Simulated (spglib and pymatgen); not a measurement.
## CeFeSi structure problem

CeFeSi: tetragonal, a = 4.0340 Å, b = 4.0340 Å, c = 6.7383 Å, α = 90.00°, β = 90.00°, γ = 90.00°.

Problem. Give the spacings of the planes (223) and (311) and the angle between them.

Solution. d(223) = 1.204 Å, d(311) = 1.253 Å, angle between normals 32.7°; both lie in the zone [-1 7 -4].

Problem. Compute d for (1 -1 3) and (121) and their interplanar angle.

Solution. d(1 -1 3) = 1.765 Å, d(121) = 1.743 Å, angle between normals 89.2°; both lie in the zone [-7 2 3].

Problem. Compute d for (-1 3 -2) and (3 2 -1) and their interplanar angle.

Solution. d(-1 3 -2) = 1.193 Å, d(3 2 -1) = 1.104 Å, angle between normals 72.5°; both lie in the zone [1 -7 -11].

Structure: Materials Project mp-20245, relaxed with DFT. (spglib and pymatgen; tolerance 0.01 Å.)
